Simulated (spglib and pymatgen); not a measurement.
The cell below is in an arbitrary setting: basis, origin, orientation and order of atoms are not standard.

```
CuMoF6
1.0
   -2.52315     1.45674     4.57841
   -5.04630     0.00000     0.00000
    0.00000    -2.91348     4.57841
Cu F Mo
1 6 1
Cartesian
 -4.58065  -0.87849   2.37130
 -5.51308  -2.42148   5.76472
 -2.77816  -0.91450   5.76472
 -3.64822  -2.24897   3.55628
 -1.18744  -1.00075   3.55628
 -3.85999   0.61426   3.55628
 -5.45071   0.70052   5.76472
 -2.05750  -2.33523   4.66050
```

### Question
Find the space group, the conventional cell and the occupied Wyckoff positions.

### Answer
Trigonal, point group -3, Pearson symbol hR8; the primitive cell holds 8 atoms. Sites, in one of the equivalent choices of origin:

Space group R-3, hexagonal axes (No. 148); a = b = 5.046 Å, c = 13.735 Å, α = β = 90.00°, γ = 120.00°

```
atom  site  symmetry       x       y       z
----  ----  --------  ------  ------  ------
Cu      3a       -3.  0.0000  0.0000  0.0000
Mo      3b       -3.  0.0000  0.0000  0.5000
F      18f         1  0.0280  0.3416  0.0863
```

The structure is the DFT-relaxed one (GGA, GGA+U or r2SCAN) of Materials Project entry mp-556093. (spglib and pymatgen; tolerance 0.01 Å.)
